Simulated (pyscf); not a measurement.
PySCF, gas phase, ωB97X-D3(BJ)/def2-SVP geometries.

**Question.** Estimate the classical barrier height and the reaction energy of [N=SiH–NH₂]• (SMILES [N]=[SiH]N) → [HN=Si–NH₂]• (SMILES N=[Si]N) at ωB97M-D3(BJ)/def2-TZVP. The step runs on the doublet surface, breaks H–Si and forms H–N; take the reactant's lowest minimum found as zero.

**Answer.** ΔE‡ = 1.44 eV, ΔE = -1.22 eV. Zero-point energy shifts the barrier by -0.09 eV. It is a hydrogen shift, with an imaginary mode of 1490i cm⁻¹. This is the saddle that the search found; another between the same sides may lie lower.
